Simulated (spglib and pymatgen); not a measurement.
Data:

```
LiTi2O4
1.0
    0.00000     4.19794     4.19794
    4.19794     0.00000     4.19794
    4.19794     4.19794     0.00000
Li Ti O
2 4 8
Direct
  0.25000   0.25000   0.25000
  0.00000   0.00000   0.00000
  0.62500   0.62500   0.62500
  0.12500   0.62500   0.62500
  0.62500   0.62500   0.12500
  0.62500   0.12500   0.62500
  0.83831   0.38723   0.38723
  0.86277   0.86277   0.41169
  0.38723   0.83831   0.38723
  0.86277   0.86277   0.86277
  0.38723   0.38723   0.38723
  0.86277   0.41169   0.86277
  0.38723   0.38723   0.83831
  0.41169   0.86277   0.86277
```

Question: What is the symmetry of this crystal? Give space group, standard cell and sites.

Answer: Cubic, point group m-3m, Pearson symbol cF56, spinel structure; the primitive cell holds 14 atoms. Sites, in one of the equivalent choices of origin:

Space group Fd-3m, origin choice 1 (No. 227); a = b = c = 8.3959 Å, α = β = γ = 90.00°

```
atom  site  symmetry       x       y       z
----  ----  --------  ------  ------  ------
Li      8b      -43m  0.5000  0.5000  0.5000
Ti     16c      .-3m  0.1250  0.1250  0.1250
O      32e       .3m  0.3628  0.3628  0.3628
```

Coordinates from mp-5670 of the Materials Project (computed, not measured). Analysis: spglib and pymatgen, 0.01 Å.
